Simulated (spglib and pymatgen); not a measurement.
Film: K2NaAlP2, Ibam (No. 72), a = 6.6160 Å, b = 14.5737 Å, c = 6.2705 Å, α = β = γ = 90.00°.

Substrate: CaF2, Fm-3m (No. 225), a = b = c = 5.5160 Å, α = β = γ = 90.00°; face (111).

Task: How well do low-index faces of K2NaAlP2 match CaF2 (111)? Give a small common cell within about 3 % in length and 1 % in angle.

Result: One answer among several that fit: lattice matching after Zur and McGill, cells up to 250 Å², about 3 % in length and 1 % in angle, strain as put on the film; geometry alone, chemistry at the interface ignored.

```json
[
 {"film face": "(100)", "film meshes": "none", "substrate meshes": "–", "area (Å²)": "–", "side 1 (Å)": "–", "side 2 (Å)": "–", "angle (°)": "–", "strain 1 (%)": "–", "strain 2 (%)": "–"},
 {"film face": "(010)", "film meshes": "5", "substrate meshes": "16", "area (Å²)": "210.8", "side 1 (Å)": "6.76", "side 2 (Å)": "31.20", "angle (°)": "90.0", "strain 1 (%)": "+2.1", "strain 2 (%)": "-0.5"},
 {"film face": "(001)", "film meshes": "none", "substrate meshes": "–", "area (Å²)": "–", "side 1 (Å)": "–", "side 2 (Å)": "–", "angle (°)": "–", "strain 1 (%)": "–", "strain 2 (%)": "–"},
 {"film face": "(110)", "film meshes": "none", "substrate meshes": "–", "area (Å²)": "–", "side 1 (Å)": "–", "side 2 (Å)": "–", "angle (°)": "–", "strain 1 (%)": "–", "strain 2 (%)": "–"}
]
```

CaF2: Coordinates from mp-2741 of the Materials Project (computed, not measured).

The structure is the DFT-relaxed one (GGA, GGA+U or r2SCAN) of Materials Project entry mp-9068. Worked out with spglib and pymatgen to 0.01 Å.
